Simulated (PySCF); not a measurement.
Gas-phase reaction: 2 AlCl2 + 2 F2 ⇌ 2 AlClF2 + Cl2

Computed with PySCF (xtb for GFN2) and rigid-rotor harmonic-oscillator thermochemistry at 1 bar. Table values come from the NASA 1993 polynomials. After a fit of one offset per element over all species, the range-separated, M06-2X, PBE0/def2-QZVP and CCSD(T)/def2-TZVPP enthalpies, where run, lie to one side of the table for AlCl2 (+44 kJ/mol): a fault of the table's entry, another state or a shared error of the levels is possible; this was not checked at source. † marks an energy on the PBE0/def2-TZVP geometry and frequencies; other levels use their own. MP2 and CCSD(T) freeze the core. Open shells (unrestricted): AlCl2 (multiplicity 2); the rest are closed-shell singlets. GFN2 has no spin-polarisation term. B3LYP is the form with VWN-RPA correlation. For this reaction the table lies outside the span of B3LYP, CCSD(T), M06-2X, MP2, PBE0, r2SCAN, ωB97M-V, ωB97X-V in their largest bases here; which side is off was not settled. MP2 isn't extrapolated to the basis-set limit; its ΔH°(298 K) is -1526.6 kJ in def2-SVP and -1588.8 kJ in def2-TZVPP. CCSD(T) isn't extrapolated to the basis-set limit; its ΔH°(298 K) is -1468.0 kJ in def2-SVP and -1530.2 kJ in def2-TZVPP. The harmonic model lacks anharmonicity and excited electronic states, which grow with temperature; levels with a mode under 35 cm⁻¹ are left out. The table's entry may be an old estimate for AlCl2, AlClF2 (not checked at source).

```json
[
 {"level": "table", "ΔH°(298 K), kJ": "-1437.7", "minus table": "-", "ΔG°(2500 K), kJ": "-1043.4"},
 {"level": "B3LYP/def2-TZVP†", "ΔH°(298 K), kJ": "-1504.5", "minus table": "-66.8", "ΔG°(2500 K), kJ": "-1122.6"},
 {"level": "CCSD(T)/def2-TZVPP†", "ΔH°(298 K), kJ": "-1530.2", "minus table": "-92.5", "ΔG°(2500 K), kJ": "-1148.3"},
 {"level": "GFN2-xTB", "ΔH°(298 K), kJ": "-1452.5", "minus table": "-14.8", "ΔG°(2500 K), kJ": "-1070.0"},
 {"level": "HF/def2-TZVP†", "ΔH°(298 K), kJ": "-1539.0", "minus table": "-101.3", "ΔG°(2500 K), kJ": "-1157.1"},
 {"level": "MP2/def2-TZVPP†", "ΔH°(298 K), kJ": "-1588.8", "minus table": "-151.1", "ΔG°(2500 K), kJ": "-1207.0"},
 {"level": "PBE/def2-SVP", "ΔH°(298 K), kJ": "-1376.0", "minus table": "61.7", "ΔG°(2500 K), kJ": "-995.6"},
 {"level": "PBE/def2-TZVP†", "ΔH°(298 K), kJ": "-1426.8", "minus table": "10.9", "ΔG°(2500 K), kJ": "-1044.9"},
 {"level": "PBE0/def2-TZVP", "ΔH°(298 K), kJ": "-1479.8", "minus table": "-42.1", "ΔG°(2500 K), kJ": "-1097.9"},
 {"level": "ωB97M-V/def2-TZVP†", "ΔH°(298 K), kJ": "-1534.7", "minus table": "-97.0", "ΔG°(2500 K), kJ": "-1152.8"},
 {"level": "ωB97X-V/def2-TZVP†", "ΔH°(298 K), kJ": "-1521.8", "minus table": "-84.1", "ΔG°(2500 K), kJ": "-1139.9"}
]
```
